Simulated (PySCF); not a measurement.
A structure optimised at r2SCAN-D4/def2-SVP, used in a PySCF frequency run:

```
N
H 1 1.0192
Si 1 1.7333 2 115.82
N 3 1.7270 1 109.23 2 -50.04
H 4 1.0147 3 120.09 1 149.72
H 4 1.0153 5 111.24 3 -150.51
H 3 1.4987 4 103.38 5 25.98
H 3 1.5001 7 107.94 4 125.12
Ge 1 1.8392 2 114.51 3 171.56
H 9 1.5330 1 107.32 2 162.23
H 9 1.5386 10 110.86 1 117.88
H 9 1.5426 10 109.57 11 119.81
```

Task: Write its SMILES and formula.

Result: N[SiH2][NH][GeH3], GeH₈N₂Si

Task: What are its rotational constants (standard atomic weights)?

Result: 13.918, 1.2051, 1.1700 GHz
